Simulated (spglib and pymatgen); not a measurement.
Tb(Co2B)6: one structure

An unreduced description of a crystal follows.

```cif
data_B6Co12Tb
_chemical_formula_sum 'B6 Co12 Tb1'
_space_group_name_H-M_alt 'P 1'
_space_group_IT_number 1
_cell_length_a 11.06345
_cell_length_b 9.34325
_cell_length_c 5.92484
_cell_angle_alpha 37.956
_cell_angle_beta 37.228
_cell_angle_gamma 32.380
loop_
_space_group_symop_operation_xyz
  'x, y, z'
loop_
_atom_site_label
_atom_site_type_symbol
_atom_site_fract_x
_atom_site_fract_y
_atom_site_fract_z
_atom_site_occupancy
B1 B 0.33109 0.61622 0.48454 1
B2 B 0.42241 0.06334 0.85478 1
B3 B 0.42241 0.61622 0.85478 1
B4 B 0.88397 0.06334 0.03742 1
B5 B 0.88397 0.51046 0.03742 1
B6 B 0.97529 0.51046 0.40766 1
Co1 Co 0.15319 0.43057 0.94610 1
Co2 Co 0.11086 0.06334 0.30279 1
Co3 Co 0.78596 0.79780 0.57887 1
Co4 Co 0.19553 0.33537 0.58940 1
Co5 Co 0.15319 0.69611 0.94610 1
Co6 Co 0.11086 0.79132 0.30279 1
Co7 Co 0.19553 0.06334 0.58940 1
Co8 Co 0.52042 0.69611 0.31333 1
Co9 Co 0.52042 0.32888 0.31333 1
Co10 Co 0.83883 0.33537 0.03077 1
Co11 Co 0.46755 0.79132 0.86143 1
Co12 Co 0.78596 0.43057 0.57887 1
Tb1 Tb 0.65319 0.06334 0.94610 1
```

Question: Find the space group, the conventional cell and the occupied Wyckoff positions.

Answer: Trigonal, point group -3m, Pearson symbol hR19; the primitive cell holds 19 atoms. Sites, in one of the equivalent choices of origin:

Space group R-3m, hexagonal axes (No. 166); a = b = 9.343 Å, c = 7.352 Å, α = β = 90.00°, γ = 120.00°

```tsv
atom	site	symmetry	x	y	z
Tb	3a	-3m	0.0000	0.0000	0.0000
Co	18g	.2	0.3672	0.3672	0.5000
Co	18h	.m	0.0907	0.1814	0.3670
B	18h	.m	0.1843	0.3686	0.0465
```

The structure is the DFT-relaxed one (GGA, GGA+U or r2SCAN) of Materials Project entry mp-1188842. (spglib and pymatgen; tolerance 0.01 Å.)
